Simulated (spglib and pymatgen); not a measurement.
SmInAu in P-62m

Space group P-62m (No. 189); a = b = 7.7557 Å, c = 4.0977 Å, α = β = 90.00°, γ = 120.00°

```tsv
atom	site	symmetry	x	y	z
Sm	3g	m2m	0.4084	0.4084	0.5000
In	3f	m2m	0.0000	0.2547	0.0000
Au	1b	-62m	0.0000	0.0000	0.5000
Au	2c	-6..	0.3333	0.6667	0.0000
```

In the conventional cell, repeated periodically, the Au atom at (0.3333, 0.6667, 0.0000) of the first cell is replaced by Sc; no atom relaxes.

Question: Which space group has the crystal after this change?

Answer: Hexagonal, point group -6 (order 6, from 12), Pearson symbol hP9. (No energy is implied.) Sites in one of the equivalent settings:

Space group P-6 (No. 174); a = b = 7.7557 Å, c = 4.0977 Å, α = β = 90.00°, γ = 120.00°

```tsv
atom	site	symmetry	x	y	z
Sm	3k	m..	0.4084	0.4084	0.5000
In	3j	m..	0.0000	0.2547	0.0000
Au	1b	-6..	0.0000	0.0000	0.5000
Au	1e	-6..	0.6667	0.3333	0.0000
Sc	1c	-6..	0.3333	0.6667	0.0000
```

Structure: Materials Project mp-621351, relaxed with DFT. (spglib and pymatgen; tolerance 0.01 Å.)
